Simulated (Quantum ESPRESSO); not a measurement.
```
Cs2KAsI6
1.0
    0.00000     6.28337     6.28337
    6.28337     0.00000     6.28337
    6.28337     6.28337     0.00000
K Cs As I
1 2 1 6
Direct
  0.50000   0.50000   0.50000
  0.75000   0.75000   0.75000
  0.25000   0.25000   0.25000
  0.00000   0.00000   0.00000
  0.77069   0.22931   0.22931
  0.22931   0.77069   0.77069
  0.22931   0.77069   0.22931
  0.77069   0.22931   0.77069
  0.22931   0.22931   0.77069
  0.77069   0.77069   0.22931
```
The geometry is a computed Materials Project entry, not a measured one. It is Cs2KAsI6 in Fm-3m; whether this form has been observed was not checked. Stability against distortions was not tested.

A lattice sum over point charges, one formal value an element (Cs +1, K +1, As +3, I -1), with no Sternheimer factor, costs far less than a self-consistent run. Taken along the main axis of each site's self-consistent tensor, it gives:

```json
[
 {"site": "I (atoms 5, 6, 7, 8, 9, 10)", "V along that axis, point charges (a.u.)": "0.032"}
]
```

### Question
How do the values of the PAW reconstruction of the field gradient on a scalar-relativistic PBE ground state (a modified build of Quantum ESPRESSO, JTH datasets) compare?

### Answer
| site | Vzz, PAW (a.u.) | PAW over point charges |
|---|---|---|
| I | 4.896 | 150 |
  Cores are frozen. I had no test against all-electron runs. Spin–orbit coupling is left out, a limit on I.
